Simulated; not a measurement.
## A low-energy model for Rb2WBr6 (started from the K2PtCl6 type) (Fm-3m): bands, U and J

Aim: U, U′ and J for the W t2g shell of Rb2WBr6 (started from the K2PtCl6 type) (Fm-3m).

Calculated with an electronic-structure code; non-magnetic LDA, then constrained RPA, plane waves, PAW.

The structure was built from a prototype and need not be the compound's stable phase.

## (1) Set-up

It takes space group Fm-3m (No. 225, cubic). Conventional cell: a = 10.059 Å, b = 10.059 Å, c = 10.059 Å, α = 90.00°, β = 90.00°, γ = 90.00°. Rb has 12 Br at 3.56 Å nearest. Nearest to W lie 6 Br at 2.49 Å. Nearest to Br lie 1 W at 2.49 Å and 4 Rb at 3.56 Å. Farther neighbours and most contacts between anions are not listed.

The structure was relaxed with LDA. The structure type comes from a generator and need not be one that this composition takes. The structure was generated from a model, not taken from a measurement. The runs that relaxed it are not among those shown. The program's search for lower electronic states was switched off, so nothing shows that the state found is the lowest. Spin-orbit coupling is left out unless a step names it. The default PAW set here is soft_2. Its files were made with PBE.

## (2) LDA bands and orbital weights

This step: DFT, LDA, plane waves, PAW.

input.yaml

```yaml
crystal:
  lattice:
    - [5.02965074, 0.0, 5.02965074]
    - [5.02965074, 5.02965074, 0.0]
    - [0.0, 5.02965074, 5.02965074]
  atoms:
    - { symbol: Rb, position: [0.25, 0.25, 0.25] }
    - { symbol: Rb, position: [0.75, 0.75, 0.75] }
    - { symbol: W, position: [0.0, 0.0, 0.0] }
    - { symbol: Br, position: [0.247840372, 0.247840372, 0.752159628] }
    - { symbol: Br, position: [0.752159628, 0.752159628, 0.247840372] }
    - { symbol: Br, position: [0.247840372, 0.752159628, 0.247840372] }
    - { symbol: Br, position: [0.752159628, 0.247840372, 0.752159628] }
    - { symbol: Br, position: [0.752159628, 0.247840372, 0.247840372] }
    - { symbol: Br, position: [0.247840372, 0.752159628, 0.752159628] }
kpoints:
  mp_grid: { grid: [4, 4, 4] }
  band_path:
    path:
      - [[0.0, 0.0, 0.0], [0.5, 0.0, 0.5], [0.625, 0.25, 0.625]]
      - [[0.375, 0.375, 0.75], [0.0, 0.0, 0.0], [0.5, 0.5, 0.5], [0.5, 0.25, 0.75], [0.5, 0.0, 0.5]]
    npoints: 10
hamiltonian:
  xc: lda
scf:
  occupations: { method: gaussian, width: 0.08 }
  n_extra_bands: 19
  max_iter: 150
  lower_state_search: "off"
output:
  eigenvalues: true
  forces: true
  stress: true
  fatbands: true
  write_density: true
  write_potential: true
  elf: true
  volumetric_format: npy
```

Run with:

```console
$ dft run input.yaml --threads 4 --pin off --max-ram 14745MiB --backend cpu --events-out ev --progress --plain --runs-dir out
```

Numbers of over 12 decimals in the logs are rounded to 6 here.

Output:

```text
scf.n_extra_bands = 19 over 37 filled bands (N_el = 74.0): the run solves 56 bands
Engine: dft, aarch64-unknown-linux-gnu
Pseudopotentials: kind: paw
Pseudopotential: Rb, paw, valence charge 9, recommended cutoff 420 eV (normal), Rb.paw
Pseudopotential: W, paw, valence charge 14, recommended cutoff 420 eV (normal), W.paw
Pseudopotential: Br, paw, valence charge 7, recommended cutoff 420 eV (normal), Br.paw
Functional definition: SPW92
  exchange = slater_x
  correlation = pw_c
Crystal: 9 atoms, lattice volume = 254.474 Å³
Basis set: ecut = 420 eV, 4957 PW (Γ)
Bands: 56, of which v1, the nominal top of the filled ones, is band 37 counted from 1 (36 counted from 0)
Symmetry: 48 space group operations
Space group: Fm-3m (ITA 225), of the structure as read, at distance tolerance 6.3e-5 Å
k-points: 8 of 64
Non-local potential: Rb, projectors of the file, l = 0: 3, l = 1: 2, l = 2: 2
Non-local potential: W, projectors of the file, l = 0: 3, l = 1: 2, l = 2: 2, l = 3: 1
Non-local potential: Br, projectors of the file, l = 0: 2, l = 1: 2, l = 2: 2
PAW form: soft (Blöchl's): semilocal exchange-correlation on the pseudo side does not see the compensation charge
PAW frozen core: Rb, regenerated for the run's functional, and the local potential with it (the file was generated under x = pbe(κ = 0.804, μ = 0.219515), c = pbe(β = 0.066725))
PAW frozen core: W, regenerated for the run's functional, and the local potential with it (the file was generated under x = pbe(κ = 0.804, μ = 0.219515), c = pbe(β = 0.066725))
PAW frozen core: Br, regenerated for the run's functional, and the local potential with it (the file was generated under x = pbe(κ = 0.804, μ = 0.219515), c = pbe(β = 0.066725))
PAW one-centre angular grid: Rb, 110 points (default); XC on 64 Gauss nodes
PAW one-centre angular grid: W, 590 points (default); XC on 64 Gauss nodes
PAW one-centre angular grid: Br, 110 points (default); XC on 64 Gauss nodes
Initial density: superposition of atomic densities (neutral atoms: chi_scale 0, normalization atom), corrected by the library's trained network
Initial wavefunctions: pseudopotential atomic-orbital guess
Functional: x = slater, c = lda
SCF iter   1: F=—  HF=-32643.850212 eV  |F-HF|=—  |Δ(HF+E_count)|=         —  Δρ=4.67e-3  dr2=5.42e-2  ethr=1.77e-3  ⟨swp⟩=7.8  Hψ=2358  notcnv=0  defer=45
preconditioner: auto → Resta (q_TF=auto, 2.221 Å⁻¹)  ε∞=3.2  [insulator: Δε(μ)=0.093 eV  Ē_g=12.404 eV  σ=0.080 eV  W_gap=0.59  n_scr=58 (ndim 8)  ℏωp=18.3 eV  f_vac=0.008  D(μ)=6.21/eV (n_scr^D=50)  ε∞_Penn≈3.2]
SCF iter   2: F=—  HF=-32643.846162 eV  |F-HF|=—  |Δ(HF+E_count)|=   4.05e-3  Δρ=2.75e-3  dr2=2.13e-2  ethr=7.33e-5  ⟨swp⟩=1.8  Hψ=526  notcnv=0  defer=62
SCF iter   3: F=—  HF=-32643.843086 eV  |F-HF|=—  |Δ(HF+E_count)|=   3.08e-3  Δρ=3.17e-4  dr2=7.23e-4  ethr=2.88e-5  ⟨swp⟩=2.2  Hψ=484  notcnv=0  defer=62
SCF iter   4: F=—  HF=-32643.842992 eV  |F-HF|=—  |Δ(HF+E_count)|=   9.32e-5  Δρ=8.48e-5  dr2=2.54e-5  ethr=9.77e-7  ⟨swp⟩=2.1  Hψ=519  notcnv=0  defer=62
SCF iter   5: F=—  HF=-32643.842827 eV  |F-HF|=—  |Δ(HF+E_count)|=   1.65e-4  Δρ=2.08e-5  dr2=2.29e-6  ethr=3.44e-8  ⟨swp⟩=2.2  Hψ=561  notcnv=0  defer=62
SCF iter   6: F=—  HF=-32643.842827 eV  |F-HF|=—  |Δ(HF+E_count)|=   1.37e-7  Δρ=5.44e-6  dr2=2.07e-7  ethr=3.09e-9  ⟨swp⟩=2.0  Hψ=555  notcnv=0  defer=62
SCF iter   7: F=-32643.842827 eV  HF=-32643.842827 eV  |F-HF|=3.37e-9  |Δ(HF+E_count)|=   1.63e-8  Δρ=1.17e-6  dr2=5.46e-9  ethr=1.35e-10  ⟨swp⟩=20.6  Hψ=4104  notcnv=0
SCF 1 converged in 7 iterations: F = -32643.842827 eV  dr2 = 5.46e-9
  greatest PAW one-centre occupation: 1.000 electrons in one spin orbital (limit 2), on the W atom at site 2 (counted from 0), in its partial waves of l = 0
NSCF: frozen V_eff on 62 k-points
SCF converged after 7 iterations
Free energy (F): -32643.842827 eV
Harris-Foulkes:  -32643.842827 eV  (|F-HF|=3.37e-9)
Internal energy: -32643.822711 eV  (E = F + TS)
E sigma→0 (E₀):  -32643.832769 eV
Entropy (-TS):   -0.020116 eV (-2.235 meV/atom)
Fermi energy:    6.224341 eV
--- Per-component energies (eV) ---
  E_band       = -487.656049
  E_kinetic    = 1643.612682
  E_local      = -3914.543593  (includes V_loc(G=0)·N_el)
  E_nonlocal   = 793.541187
  E_hartree    = 1207.919489
  E_xc         = -2091.796245
  E_vxc        = -1142.507821  (∫ρ·V_xc dr)
  E_paw        = -26321.792574  (= ΣΔE_a)
  E_vpaw       = -283.595955  (= ΣTr[D̂ρ^β])
  E_aug_tail   = -0.000065  (compensation charges beyond the density's cutoff)
  E_ewald      = -3962.828331
  E_core_change = 2.064739  (= ΣΔE_core)
  E_smearing   = -0.020116  (= −TS)
  E_closure    = -0.000000  (closes the sum)
  Σ components = -32643.842827   (vs F -32643.842827, Δ=0.00e0)
--- Forces (eV/Å), atoms counted from 1 ---
  atom   1  Rb    -0.00000000     0.00000000     0.00000000
  atom   2  Rb    -0.00000000     0.00000000     0.00000000
  atom   3  W      0.00000000     0.00000000    -0.00000000
  atom   4  Br     0.00614990     0.00000000     0.00000000
  atom   5  Br    -0.00614990    -0.00000000     0.00000000
  atom   6  Br    -0.00000000     0.00000000     0.00614990
  atom   7  Br     0.00000000     0.00000000    -0.00614990
  atom   8  Br    -0.00000000     0.00614990     0.00000000
  atom   9  Br     0.00000000    -0.00614990     0.00000000
  max |Σ_I F_I| component: 2.08e-17 eV/Å
--- Stress (GPa, compression-positive) ---
        0.002007      -0.000000       0.000000
       -0.000000       0.002007       0.000000
        0.000000       0.000000       0.002007
  P = ⅓ Tr σ = 0.0020 GPa (0.020 kbar)
--- Band table (eV; the first three rows and the last of 8) ---
  k-point 0: bands = [... 33 lower, 4.4245, 4.4245, 4.4245, 5.9463, 5.9463, 5.9463, 8.9338, 9.6712, ... 15 higher]
  k-point 1: bands = [... 33 lower, 4.1115, 4.1115, 4.2430, 6.0771, 6.1724, 6.1724, 9.4008, 9.4008, ... 15 higher]
  k-point 2: bands = [... 33 lower, 3.9223, 4.0319, 4.0319, 6.1430, 6.3281, 6.3281, 9.2062, 9.2062, ... 15 higher]
  k-point 7: bands = [... 33 lower, 3.5245, 3.9047, 3.9047, 6.3474, 6.3474, 6.7488, 8.4869, 9.3093, ... 15 higher]
```

Elapsed: 10 s, on 4 threads of Arm Neoverse V2, shared host; peak memory 0.84 GiB; 40 s of CPU time.

In the SCF lines HF is the Harris–Foulkes energy and dr2 the Hartree energy of the density residual, in eV; the loop may stop once dr2 is under the threshold and the program's other checks hold. Hψ counts applications of the Hamiltonian.

This step gave:

```yaml
pressure: 0.002007 GPa
```

The electronic bands at the labelled points (eV, zero at the Fermi level):

| point | band 34 | band 35 | band 36 | band 37 | band 38 | band 39 | band 40 | band 41 |
| --- | --- | --- | --- | --- | --- | --- | --- | --- |
| Γ | -1.80 | -1.80 | -1.80 | -0.28 | -0.28 | -0.28 | 2.71 | 3.45 |
| halfway | -2.28 | -2.28 | -1.82 | -0.31 | 0.17 | 0.17 | 2.54 | 3.52 |
| X | -2.44 | -2.44 | -1.84 | -0.34 | 0.53 | 0.53 | 1.85 | 3.52 |
| halfway | -2.60 | -2.42 | -1.90 | -0.27 | 0.49 | 0.50 | 1.94 | 3.43 |
| U | -2.72 | -2.38 | -2.06 | -0.13 | 0.39 | 0.43 | 2.19 | 3.22 |
| jump to K | -2.72 | -2.38 | -2.06 | -0.13 | 0.39 | 0.43 | 2.19 | 3.22 |
| halfway | -2.21 | -2.17 | -2.04 | -0.04 | 0.02 | 0.03 | 2.99 | 3.09 |
| Γ | -1.80 | -1.80 | -1.80 | -0.28 | -0.28 | -0.28 | 2.71 | 3.45 |
| halfway | -2.11 | -2.11 | -1.98 | -0.15 | -0.05 | -0.05 | 3.18 | 3.18 |
| L | -2.30 | -2.19 | -2.19 | -0.08 | 0.10 | 0.10 | 2.98 | 2.98 |
| halfway | -2.40 | -2.36 | -2.29 | 0.05 | 0.11 | 0.33 | 2.57 | 3.04 |
| W | -2.70 | -2.32 | -2.32 | 0.12 | 0.12 | 0.52 | 2.26 | 3.08 |
| halfway | -2.61 | -2.55 | -1.97 | -0.19 | 0.41 | 0.53 | 2.02 | 3.34 |
| X | -2.44 | -2.44 | -1.84 | -0.34 | 0.53 | 0.53 | 1.85 | 3.52 |

Of the projections kept (W 5d, Br 4p), the largest for each band there; the rest of the weight can lie on other orbitals:

| point | band 34 | band 35 | band 36 | band 37 | band 38 | band 39 | band 40 | band 41 |
| --- | --- | --- | --- | --- | --- | --- | --- | --- |
| Γ | Br 4p 1.00 | Br 4p 1.00 | Br 4p 1.00 | W 5d 0.74 | W 5d 0.74 | W 5d 0.74 | Br 4p 0.01 | W 5d 0.29 |
| X | Br 4p 0.99 | Br 4p 0.99 | Br 4p 1.00 | W 5d 0.78 | W 5d 0.67 | W 5d 0.67 | W 5d 0.55 | W 5d 0.51 |
| U | Br 4p 0.98 | Br 4p 0.99 | Br 4p 0.99 | W 5d 0.73 | W 5d 0.67 | W 5d 0.68 | W 5d 0.52 | W 5d 0.51 |
| K | Br 4p 0.98 | Br 4p 0.99 | Br 4p 0.99 | W 5d 0.73 | W 5d 0.67 | W 5d 0.68 | W 5d 0.52 | W 5d 0.51 |
| Γ | Br 4p 1.00 | Br 4p 1.00 | Br 4p 1.00 | W 5d 0.74 | W 5d 0.74 | W 5d 0.74 | Br 4p 0.01 | W 5d 0.29 |
| L | Br 4p 1.00 | Br 4p 0.99 | Br 4p 0.99 | W 5d 0.72 | W 5d 0.70 | W 5d 0.70 | W 5d 0.52 | W 5d 0.52 |

ELF in the ac plane of the conventional cell at fractional y = 0.000, with atoms of W and Br within 0.2 Å of it. It is the smooth field of the valence electrons, not physical close to the nuclei.

Ten even steps from '_' (0.01) to '@' (0.87), each cell a mean:
```
++##====%%##::::**@@##::________..++@@%%--..++@@**--****
++==::--##@@%%@@@@@@++..__________--##@@@@%%@@%%++::==++
----::::--**%%@@%%++....--++++==::..--##@@@@##==::::----
%%%%**--..::==++--....++%%@@@@%%**--..::====::....==##%%
++##@@**::________..++@@@@##**%%@@##--________..==%%@@**
__==@@%%==..______::##@@%%..__++@@@@++..______::##@@##..
::**@@%%==________::**@@%%::..++@@%%==________::##@@%%--
%%@@@@**..__....____--##%%%%%%@@%%++..__........--%%@@@@
%%##==....==**##++::..--++**##**==::..--**##++::..--**##
--::__..++%%@@@@%%**--::::------::::==%%@@@@@@##::__..::
______==%%@@##**##%%++::++##****----##@@****%%@@**..____
____..++@@%%..__--@@**--**==::**====%%##..__++@@##--____
____..++@@%%--..++@@**--****++##====%%##::::**@@##::____
______--##@@@@%%@@%%++::==++++==::--##@@%%@@@@@@++..____
++==::..--##@@@@##==::::--------::::--**%%@@%%++....--++
@@%%**--..::====::....==##%%%%%%**--..::==++--....++%%@@
**%%@@##--________..==%%@@**++##@@**::________..++@@@@##
__++@@@@++..______::##@@##..__==@@%%==..______::##@@%%..
..++@@%%==________::##@@%%--::**@@%%==________::**@@%%::
%%@@%%++..__........--%%@@@@%%@@@@**..__....____--##%%%%
##**==::..--**##++::..--**##%%##==....==**##++::..--++**
----::::==%%@@@@@@##::__..::--::__..++%%@@@@%%**--::::--
****----##@@****%%@@**..__________==%%@@##**##%%++::++##
::**====%%##..__++@@##--________..++@@%%..__--@@**--**==
```
Columns run along a (10.1 Å), rows up along c (10.1 Å), edges of the conventional cell, whose origin can differ from the input's. Atoms in or near the plane, at fractional coordinates: W at (0.00, 0.00), W at (0.50, 0.50), Br at (0.25, 0.00), Br at (0.75, 0.50), Br at (0.25, 0.50), Br at (0.75, 0.00), Br at (0.00, 0.25), Br at (0.50, 0.75), Br at (0.00, 0.75), Br at (0.50, 0.25).

Valence density in the ac plane of the conventional cell at fractional y = 0.000, with atoms of W and Br within 0.2 Å of it. It is the smooth field of the valence electrons, not physical close to the nuclei.

Ten steps, logarithmic in the rise over the least value, from '0' (0.0 e/Å³) to '9' (5.0 e/Å³), each cell a mean:
```
9975566565310000125665665589
8754456664210000123566654468
5433334442112222112344432345
6542112211124554321122212356
6653100001246666531000012466
4664200001356546642000013565
5664200001356656642000013566
6643111111246666531111112456
4321123322234555322233221234
1111245554334665433455532111
0002466665457998645666653100
0012565466569999756654664100
0012566566558999755665653100
0012356665446887544566642100
2211234443234554333344421122
5432112221235665421122111245
6653100001246666531000012466
4664200001356546642000013565
5664200001356656642000013566
6653111111245666431111112466
5532223322123443211233222345
6543345553211111112455543346
9864566665310000024666654579
9975665466410000125654665699
```
Columns run along a (10.1 Å), rows up along c (10.1 Å), edges of the conventional cell, whose origin can differ from the input's. Atoms in or near the plane, at fractional coordinates: W at (0.00, 0.00), W at (0.50, 0.50), Br at (0.25, 0.00), Br at (0.75, 0.50), Br at (0.25, 0.50), Br at (0.75, 0.00), Br at (0.00, 0.25), Br at (0.50, 0.75), Br at (0.00, 0.75), Br at (0.50, 0.25).

(Part 1 of 2 ends here.)

[Paths, hosts, dates, memory and timing lines, banners, echoed tables and standing remarks are left out of the program output.]

[Logs are printed without paths, hosts, clocks, repeated set-up lines and the standing remarks that a program may print on its own settings, such as how far it seeks lower states.]

[Runs of the session that timed out or met a known fault of the program may be left out.]

[Hosts, paths, dates, database ids (printed as entryN), source tags and the programs' standing remarks are cut or masked in the printed files.]
